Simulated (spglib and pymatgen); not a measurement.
BaV2Ni3H2O10: a form to analyse

The cell below is in an arbitrary setting: basis, origin, orientation and order of atoms are not standard.

```xyz
18
Lattice="-0.2420 -2.1308 -7.5393 -2.9961 -5.0917 -0.8339 -2.7015 7.2181 8.5650" Properties=species:S:1:pos:R:3 pbc="T T T"
Ba    -3.6213     3.9297     2.5404
H     -3.6894     0.7483     0.3626
H     -0.8518    -0.1070    -3.8468
Ni    -3.5003     4.9951     6.3100
Ni    -4.9984     2.4492     5.8931
Ni    -2.2706     0.3206    -1.7421
O     -3.5596     1.7915     4.4020
O     -0.8202    -0.3460    -2.8752
O     -3.6385     0.4254     1.9288
O     -2.1928     3.4817     0.0931
O     -2.0385     4.3799     4.8904
O     -2.3484    -2.8404    -3.5773
O     -3.7209     0.9873    -0.6090
O     -0.7395     0.9806    -0.3470
O     -3.6567    -2.7451     1.2924
O     -2.2607    -1.6079    -0.8354
V     -3.7113    -2.5247    -0.3905
V     -3.5840     0.2050     3.6117
```

What is the symmetry of this crystal? Give space group, standard cell and sites.

Monoclinic, point group 2/m, Pearson symbol mS36; the primitive cell holds 18 atoms. Sites, in one of the equivalent choices of origin:

Space group C2/m (No. 12); a = 10.3476 Å, b = 5.9428 Å, c = 7.8383 Å, α = γ = 90.00°, β = 116.13°

```tsv
atom	site	symmetry	x	y	z
Ba	2c	2/m	0.5000	0.5000	0.5000
V	4i	m	0.0828	0.5000	0.2550
Ni	2a	2/m	0.0000	0.0000	0.0000
Ni	4e	-1	0.2500	0.2500	0.0000
H	4i	m	0.2658	0.0000	0.2767
O	8j	1	0.4763	0.2465	0.1760
O	4i	m	0.2240	0.5000	0.1850
O	4i	m	0.3451	0.0000	0.5040
O	4i	m	0.2126	0.0000	0.1347
```

Coordinates from mp-1205427 of the Materials Project (computed, not measured). Analysis: spglib and pymatgen, 0.01 Å.
